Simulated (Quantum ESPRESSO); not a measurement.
Quadrupole interaction in BeF2 (changed cell)

```yaml
crystal:
  lattice:
    - [4.91369, 0.00000, 0.00000]
    - [-2.45685, 4.25538, 0.00000]
    - [0.00000, 0.00000, 5.22569]
  atoms:
    - { symbol: Be, position: [0.00000, 0.50000, 0.66667] }
    - { symbol: Be, position: [0.50000, 0.00000, 0.00000] }
    - { symbol: Be, position: [0.50000, 0.50000, 0.33333] }
    - { symbol: F, position: [0.79163, 0.58327, 0.50000] }
    - { symbol: F, position: [0.20837, 0.79163, 0.83333] }
    - { symbol: F, position: [0.41673, 0.20837, 0.16667] }
    - { symbol: F, position: [0.20837, 0.41673, 0.50000] }
    - { symbol: F, position: [0.79163, 0.20837, 0.83333] }
    - { symbol: F, position: [0.58327, 0.79163, 0.16667] }
```
The cell was made here from a computed Materials Project entry: strained by -2 % along the unique axis and by +1 % across it, atoms relaxed (PBE without dispersion, pw.x of a modified build of Quantum ESPRESSO, symmetry kept). The parent is BeF2 in P6₂22; whether this form has been observed was not checked. Stability against distortions was not tested.

Principal values are ordered |Vxx| ≤ |Vyy| ≤ |Vzz|, η = (Vxx − Vyy)/Vzz, and C_Q = eQVzz/h is given by its size. Cores are frozen. Against all-electron runs on small test molecules, this scheme's |Vzz| missed by −6 to +4 % (−29 % in KF) on F.

Quadrupole moments taken as inputs (sizes, barn, from the tables of PySCF and pymatgen): ⁹Be 0.0529.

Question: What do the calculations give at each independent site (field gradients by a PBE PAW density (pw.x of Quantum ESPRESSO, JTH datasets) with the all-electron reconstruction of Petrilli and co-workers, 22.5 Ha, k-mesh 5×5×4 through Γ)?

Answer: 
```
site                        site symmetry  Vzz (a.u.)   η_Q       ∣C_Q∣ (MHz)
--------------------------  -------------  ----------  ----  ----------------
Be (atoms 1, 2, 3)                    222  under 0.02     –  under 0.25 (⁹Be)
F (atoms 4, 5, 6, 7, 8, 9)              2       1.152  0.04                 –
```
